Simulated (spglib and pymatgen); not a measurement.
A powder of Ta$_{3}$AlFe$_{8}$ is trigonal.

Simulated powder pattern, Cu Kα, λ = 1.54184 Å (kinematic, ideal powder, no thermal factors, no anomalous dispersion; the 18 strongest lines at most, above 1 %, up to 2θ = 90°):

```json
[
 {"2θ (°)": "11.29", "I/Imax (%)": "20"},
 {"2θ (°)": "21.70", "I/Imax (%)": "22"},
 {"2θ (°)": "24.52", "I/Imax (%)": "31"},
 {"2θ (°)": "31.60", "I/Imax (%)": "26"},
 {"2θ (°)": "38.05", "I/Imax (%)": "59"},
 {"2θ (°)": "40.98", "I/Imax (%)": "100"},
 {"2θ (°)": "44.22", "I/Imax (%)": "16"},
 {"2θ (°)": "44.76", "I/Imax (%)": "89"},
 {"2θ (°)": "45.79", "I/Imax (%)": "59"},
 {"2θ (°)": "51.72", "I/Imax (%)": "9.3"},
 {"2θ (°)": "63.56", "I/Imax (%)": "9.9"},
 {"2θ (°)": "68.75", "I/Imax (%)": "11"},
 {"2θ (°)": "70.74", "I/Imax (%)": "38"},
 {"2θ (°)": "73.44", "I/Imax (%)": "20"},
 {"2θ (°)": "76.54", "I/Imax (%)": "24"},
 {"2θ (°)": "81.38", "I/Imax (%)": "20"},
 {"2θ (°)": "88.84", "I/Imax (%)": "9.4"},
 {"2θ (°)": "88.86", "I/Imax (%)": "8.5"}
]
```

Q: Index the lines and give the lattice centring and cell parameters.

A: Centring P, a = b = 4.730 Å, c = 7.837 Å, α = β = 90.00°, γ = 120.00°. Lines: 11.29° (0001), 21.70° (1 0 -1 0), 24.52° (1 0 -1 1)+(0 1 -1 1), 31.60° (1 0 -1 2)+(0 1 -1 2), 38.05° (1 1 -2 0), 40.98° (1 0 -1 3)+(0 1 -1 3), 44.22° (2 0 -2 0), 44.76° (1 1 -2 2), 45.79° (0 2 -2 1)+(2 0 -2 1), 51.72° (0 1 -1 4)+(1 0 -1 4), 63.56° (0 1 -1 5)+(1 0 -1 5), 68.75° (3 0 -3 0), 70.74° (2 1 -3 3)+(1 2 -3 3), 73.44° (3 0 -3 2)+(0 3 -3 2), 76.54° (2 0 -2 5)+(0 2 -2 5), 81.38° (2 2 -4 0), 88.84° (1 2 -3 5)+(2 1 -3 5), 88.86° (2 0 -2 6)+(0 2 -2 6). The structure behind the pattern has space group P3m1 (No. 156); the lines alone need not fix it.

Structure: Materials Project mp-1218090, relaxed with DFT. Worked out with spglib and pymatgen to 0.01 Å.
